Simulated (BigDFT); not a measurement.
## Shapes of the cluster Mg4

Shape R0:
```xyz
4

Mg    -1.5228     0.0000     0.0000
Mg     1.5228     0.0000     0.0000
Mg     0.0000     2.6376     0.0000
Mg     0.0000    -2.6376     0.0000
```

Shape R1:
```xyz
4

Mg    -1.5228    -1.5228     0.0000
Mg     1.5228    -1.5228     0.0000
Mg     1.5228     1.5228     0.0000
Mg    -1.5228     1.5228     0.0000
```
Charge 0, spin multiplicity 1.

Shape R2:
```xyz
4

Mg    -1.5228    -0.8792    -0.6217
Mg     1.5228    -0.8792    -0.6217
Mg     0.0000     1.7584    -0.6217
Mg     0.0000     0.0000     1.8650
```
Charge 0, spin multiplicity 1.

Computed with PBE, Daubechies wavelet basis, HGH (Krack) norm-conserving potentials made for PBE, isolated boundary conditions in BigDFT 1.9.6.

Settings: basis = Daubechies wavelets; dft.hgrids = 0.45 bohr; dft.rmult = 5 9; dft.ixc = PBE; potentials = built-in HGH-K PBE; boundary_conditions = free; dft.gnrm_cv = 1e-05; dft.itermax = 80; dft.idsx = 6; dft.nrepmax = 3.

All shapes were built by hand and run with multiplicity 1; other spin states were not tried here.

| run | starting shape | energy as built, from R0 (eV) | energy after relaxing, from R0 as built (eV) | mean nearest distance as built (Å) | after relaxing (Å) | highest occupied level after relaxing (eV) |
|---|---|---|---|---|---|---|
| R0 | rhombus | 0.00 | -0.25 | 3.05 | 3.25 | -3.66 |
| R1 | square | 0.37 | 0.04 | 3.05 | 3.46 | -3.44 |
| R2 | tetrahedron | -0.91 | -0.92 | 3.05 | 3.07 | -4.33 |

After relaxing, R2 is lowest, 0.67 eV under R0; as built the lowest was R2. A relaxation from a symmetric start can stop at a saddle point.

Rows with a weakness (R0, R1, R2: the built-in potentials of some of these elements keep semicore shells in the core, which can shift energies, forces and lattice constants).
